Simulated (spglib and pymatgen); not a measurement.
Space group P4/mcc (No. 124); a = b = 6.164 Å, c = 4.991 Å, α = β = γ = 90.00°

| atom | site | symmetry | x | y | z |
|---|---|---|---|---|---|
| Nb | 8m | m.. | 0.3396 | 0.1643 | 0.0000 |
| Ni | 2a | 422 | 0.0000 | 0.0000 | 0.2500 |
| P | 2c | 422 | 0.5000 | 0.5000 | 0.2500 |

### Question
List the strongest reflections for Cu Kα radiation (λ = 1.54184 Å).

### Answer
Simulated powder pattern, Cu Kα, λ = 1.54184 Å (kinematic, ideal powder, no thermal factors, no anomalous dispersion; the 30 strongest lines at most, above 1 %, up to 2θ = 90°):

| 2θ (°) | d (Å) | I/Imax (%) | hkl |
|---|---|---|---|
| 14.37 | 6.164 | 2.5 | (100) |
| 28.97 | 3.082 | 3.4 | (200) |
| 32.48 | 2.757 | 1.4 | (210) |
| 35.99 | 2.496 | 13 | (002) |
| 37.26 | 2.413 | 100 | (211) |
| 41.43 | 2.179 | 6.6 | (220) |
| 41.70 | 2.166 | 17 | (112) |
| 46.59 | 1.949 | 27 | (310) |
| 46.84 | 1.940 | 22 | (202) |
| 60.03 | 1.541 | 1.2 | (400) |
| 60.24 | 1.536 | 3.1 | (312) |
| 64.09 | 1.453 | 4.7 | (330) |
| 65.13 | 1.432 | 15 | (411) |
| 65.53 | 1.424 | 18 | (213) |
| 68.01 | 1.378 | 3.7 | (420) |
| 72.02 | 1.311 | 8.3 | (402) |
| 75.75 | 1.256 | 16 | (332) |
| 76.31 | 1.248 | 3.9 | (004) |
| 87.41 | 1.116 | 10 | (521) |
| 87.78 | 1.112 | 7.0 | (413) |

Coordinates from mp-1103609 of the Materials Project (computed, not measured). By spglib and pymatgen, symprec 0.01 Å.
